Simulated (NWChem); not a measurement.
Isomers of C2H4Cl2Si, each optimised at PBE0/def2-SVP with NWChem, gas phase unless a solvent is named. Flexible species stand in one conformer each, which need not be the lowest.  Relative energies count from the lowest isomer at each level and are electronic, without zero-point energy, on those geometries.

A: [SiH](Cl)(Cl)C=C
B: [SiH3]C=C(Cl)Cl
C: C=C(Cl)[SiH2]Cl
D: [SiH2](/C=C\Cl)Cl

Which isomer is lowest, and do the levels agree? Levels: PBE0/def2-SVP; PBE/def2-TZVP; B3LYP/def2-TZVP; BLYP/def2-TZVP; r2SCAN/def2-TZVP; Hartree-Fock/def2-TZVP; TPSSh/def2-TZVP.

All put A lowest.
| quantity | A | B | C | D |
|---|---|---|---|---|
| relative energy, PBE0/def2-SVP (kcal/mol) | 0.0 | 72.2 | 36.8 | 35.1 |
| relative energy, PBE/def2-TZVP (kcal/mol) | 0.0 | 70.2 | 35.4 | 34.3 |
| relative energy, B3LYP/def2-TZVP (kcal/mol) | 0.0 | 74.6 | 37.0 | 36.2 |
| relative energy, BLYP/def2-TZVP (kcal/mol) | 0.0 | 71.6 | 35.6 | 34.9 |
| relative energy, r2SCAN/def2-TZVP (kcal/mol) | 0.0 | 74.4 | 37.4 | 36.4 |
| relative energy, Hartree-Fock/def2-TZVP (kcal/mol) | 0.0 | 83.0 | 40.1 | 39.6 |
| relative energy, TPSSh/def2-TZVP (kcal/mol) | 0.0 | 71.5 | 35.6 | 34.6 |
